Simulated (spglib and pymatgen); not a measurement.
The cell below is in an arbitrary setting: basis, origin, orientation and order of atoms are not standard.

```xyz
30
Lattice="-11.1309 9.6381 7.4556 -6.5514 -2.3342 -2.3246 3.7809 -14.6923 -3.0174" Properties=species:S:1:pos:R:3 pbc="T T T"
Ag   -11.9391     7.7139     5.8750
Ag    -4.4670   -11.6717    -3.8309
Ge    -7.9037     3.6526     3.2818
Ge   -11.6833    -6.0868     0.8407
Ge    -8.5023    -7.6103    -1.2377
Ge    -0.9418   -12.5632    -1.8140
Na    -8.5093     0.2611     1.4423
Na    -8.6023    -3.3389     4.4035
Na    -7.5879   -11.1977    -1.1558
Na    -5.0373    -7.4524     0.1825
Na   -14.1932     5.0881     4.9830
Na   -10.4928     4.0072     5.9122
Na    -7.8968    -4.2188     0.6018
Na   -11.8637    -2.5487     1.9184
Na    -2.2128    -9.0458    -2.9388
Na    -4.5423    -1.4090     0.1258
Se   -10.9783    -1.1352     4.5482
Se   -14.3333     2.7755     2.8245
Se   -16.5586     6.8155     4.9516
Se    -2.0728    -6.7332    -0.7804
Se    -6.7095    -2.1817     2.3482
Se    -4.7203    -9.9555    -1.7610
Se    -2.5558   -13.4991    -3.2817
Se    -4.2519    -4.4668     1.0038
Se    -5.6028     2.8432     3.3649
Se   -10.0694    -5.1509     2.3085
Se    -9.6965    -1.7761    -0.3040
Se    -9.4284     1.8915     3.6956
Se    -7.9049    -8.6946     0.7878
Se    -6.9776    -5.8492    -1.6514
```

Task: Reduce this cell to its standard setting and name the space group.

Result: Monoclinic, point group 2/m, Pearson symbol mS60; the primitive cell holds 30 atoms. Sites, in one of the equivalent choices of origin:

Space group C2/c (No. 15); a = 9.963 Å, b = 10.762 Å, c = 15.468 Å, α = 90.00°, β = 102.39°, γ = 90.00°

```csv
atom,site,symmetry,x,y,z
Na,4a,-1,0.0000,0.0000,0.0000
Na,8f,1,0.1185,0.6404,0.0851
Na,8f,1,0.2255,0.2603,0.1443
Ag,4e,2,0.0000,0.0871,0.2500
Ge,8f,1,0.1612,0.4234,0.3573
Se,8f,1,0.1346,0.1140,0.6933
Se,4e,2,0.0000,0.5469,0.2500
Se,8f,1,0.0724,0.2312,0.3955
Se,8f,1,0.2997,0.0711,0.0262
```

Coordinates from mp-1210225 of the Materials Project (computed, not measured). Analysis: spglib and pymatgen, 0.01 Å.
